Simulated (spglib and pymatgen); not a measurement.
Given:

```
Sc3Ni11Ge4
1.0
    8.07416     0.00000     0.00000
   -4.03708     6.99243     0.00000
    0.00000     0.00000     8.42928
Sc Ni Ge
6 22 8
Direct
  0.19669   0.80331   0.25000
  0.80331   0.19669   0.75000
  0.39338   0.19669   0.75000
  0.60662   0.80331   0.25000
  0.19669   0.39338   0.25000
  0.80331   0.60662   0.75000
  0.15406   0.84594   0.90668
  0.84594   0.15406   0.09332
  0.30812   0.15406   0.40668
  0.69188   0.84594   0.59332
  0.15406   0.30812   0.90668
  0.84594   0.69188   0.09332
  0.84594   0.15406   0.40668
  0.15406   0.84594   0.59332
  0.69188   0.84594   0.90668
  0.30812   0.15406   0.09332
  0.84594   0.69188   0.40668
  0.15406   0.30812   0.59332
  0.56407   0.43593   0.25000
  0.43593   0.56407   0.75000
  0.12814   0.56407   0.75000
  0.87186   0.43593   0.25000
  0.56407   0.12814   0.25000
  0.43593   0.87186   0.75000
  0.33333   0.66667   0.49478
  0.66667   0.33333   0.50522
  0.66667   0.33333   0.99478
  0.33333   0.66667   0.00522
  0.50000   0.50000   0.50000
  0.00000   0.50000   0.00000
  0.50000   0.00000   0.50000
  0.50000   0.50000   0.00000
  0.00000   0.50000   0.50000
  0.50000   0.00000   0.00000
  0.00000   0.00000   0.25000
  0.00000   0.00000   0.75000
```

### Question
Determine the space group and list the independent atoms.

### Answer
Hexagonal, point group 6/mmm, Pearson symbol hP36; the primitive cell holds 36 atoms. Sites, in one of the equivalent choices of origin:

Space group P6₃/mmc (No. 194); a = b = 8.0742 Å, c = 8.4293 Å, α = β = 90.00°, γ = 120.00°

| atom | site | symmetry | x | y | z |
|---|---|---|---|---|---|
| Sc | 6h | mm2 | 0.1967 | 0.3934 | 0.2500 |
| Ni | 12k | .m. | 0.3081 | 0.1541 | 0.0933 |
| Ni | 6h | mm2 | 0.5641 | 0.1281 | 0.2500 |
| Ni | 4f | 3m. | 0.3333 | 0.6667 | 0.0052 |
| Ge | 6g | .2/m. | 0.5000 | 0.5000 | 0.5000 |
| Ge | 2b | -6m2 | 0.0000 | 0.0000 | 0.2500 |

Structure: Materials Project mp-1196023, relaxed with DFT. By spglib and pymatgen, symprec 0.01 Å.
